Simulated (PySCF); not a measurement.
Job for PySCF: R-HF/STO-3G on ClHSeTe (SMILES Cl[Te][SeH]), a point of a torsion scan.

```python
from pyscf import gto, scf, dft, mp
from pyscf.data.elements import chemcore

mol = gto.M(
    atom='''
    Cl    2.05233758   -0.68952549    0.17187223
    Te    0.86573192    1.24826539   -0.30771871
    Se   -1.38768114    0.35338756    0.42204422
    H    -2.03825109    1.59753959    0.09393265
    ''',
    basis='sto-3g',
    charge=0, spin=0, verbose=3, max_memory=1800)
mf = scf.RHF(mol)
mf.conv_tol = 1e-8
mf.max_cycle = 100
mf.kernel()
if not mf.converged:
    mf = mf.newton().run(mf.mo_coeff, mf.mo_occ)
```

The log:

```
converged SCF energy = -9375.88334545329
```

The calculation finished and met its thresholds.

Cost: around 0.7 core-seconds (rough).
